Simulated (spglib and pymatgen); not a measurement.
**Na4Si2PbSe6 structure problem**

```
CELL_PARAMETERS angstrom
      3.57236    -6.17345     0.00000
      3.57236     6.17345     0.00000
     -2.39304     0.00000     7.66997
ATOMIC_POSITIONS crystal
  Na 0.50015 0.49985 0.00000
  Na 0.17495 0.82505 0.00000
  Na 0.82488 0.17512 0.00000
  Na 0.33512 0.66488 0.50000
  Si 0.04989 0.04989 0.65343
  Si 0.95011 0.95011 0.34657
  Pb 0.66471 0.33529 0.50000
  Se 0.77500 0.77532 0.74629
  Se 0.22468 0.22500 0.25371
  Se 0.38879 0.08113 0.74630
  Se 0.91887 0.61121 0.25370
  Se 0.08197 0.38911 0.74663
  Se 0.61089 0.91803 0.25337
```

Q: Give the reciprocal lattice vectors (with 2π) and the volume of the Brillouin zone.

A: rows in 1/Å:
```
 0.8794  -0.5089   0.2744
 0.8794   0.5089   0.2744
 0.0000   0.0000   0.8192
```

Zone volume 0.7332 Å⁻³.

Q: How many irreducible k-points remain of a Γ-centred 6×6×6 mesh, with time reversal?

A: 68 of 216.

The structure is the DFT-relaxed one (GGA, GGA+U or r2SCAN) of Materials Project entry mp-1221146. Worked out with spglib and pymatgen to 0.01 Å.
